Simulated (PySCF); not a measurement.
Gas-phase reaction: InCl2 + InH ⇌ 2 InCl + H

Energies from PySCF, thermal terms from the rigid-rotor harmonic-oscillator model, ideal gas at 1 bar. † marks an energy on the PBE0/def2-TZVP geometry and frequencies; other levels use their own. Open shells (unrestricted): InCl2 (multiplicity 2), H (multiplicity 2); the rest are closed-shell singlets. In: scalar-relativistic def2 core potential, no spin-orbit coupling. InCl2, InH: computed as isolated molecules; such fragments, hydroxides, amides, oligomers or adducts are transient or little studied in the gas.

HF/def2-TZVP† gives ΔH°(298 K) = -18 kJ.

**Question.** What do ωB97M-V/def2-TZVP†, PBE0/def2-TZVP, M06-2X/def2-TZVP† give?

**Answer.** ωB97M-V/def2-TZVP†: 1 kJ; PBE0/def2-TZVP: -6 kJ; M06-2X/def2-TZVP†: 3 kJ. For scale, ΔH°(298 K) is -18 kJ at this level, 1 kJ at ωB97M-V/def2-TZVP†, and runs from -33 to 30 kJ over the 18 levels computed.
